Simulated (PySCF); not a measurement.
Al(AsH2)(H)(OMe) (CH6AlAsO), SMILES [O]([AlH][AsH2])C.

The structure is a stationary point at ωB97X-D3(BJ)/def2-SVP. The structure was generated by enumeration; whether it is a known compound was not checked. One conformer was computed; it need not be the lowest.

Level of theory: TDA-PBE/def2-SVPD (PySCF).

Vertical excitations. The molecule is in vacuum.

```
state  energy (eV)  λ (nm)      f                                                                  main pairs
-----  -----------  ------  -----  --------------------------------------------------------------------------
S1            4.61     269  0.011                                                              HOMO→LUMO 94 %
S2            5.13     242  0.005                                          HOMO−1→LUMO 56 %, HOMO−2→LUMO 39 %
S3            5.43     229  0.027                                          HOMO→LUMO+1 71 %, HOMO→LUMO+2 14 %
S4            5.49     226  0.075                                          HOMO−2→LUMO 48 %, HOMO−1→LUMO 36 %
S5            5.72     217  0.094                                                            HOMO→LUMO+2 72 %
S6            5.93     209  0.005                                                          HOMO−1→LUMO+1 91 %
S7            5.99     207  0.003                                          HOMO−3→LUMO 71 %, HOMO→LUMO+3 23 %
S8            6.04     205  0.019                                                          HOMO−2→LUMO+1 87 %
S9            6.16     201  0.032  HOMO→LUMO+4 41 %, HOMO−1→LUMO+2 29 %, HOMO→LUMO+3 11 %, HOMO−2→LUMO+2 10 %
S10           6.20     200  0.007                                        HOMO−1→LUMO+2 60 %, HOMO→LUMO+4 17 %
T1            4.08     304      0                                                              HOMO→LUMO 97 %
T2            4.77     260      0                                          HOMO−1→LUMO 70 %, HOMO−2→LUMO 26 %
T3            4.90     253      0                        HOMO−2→LUMO 48 %, HOMO−1→LUMO 27 %, HOMO→LUMO+1 19 %
T4            5.03     247      0                                          HOMO→LUMO+1 72 %, HOMO−2→LUMO 22 %
```
Triplets are in the Tamm–Dancoff approximation.
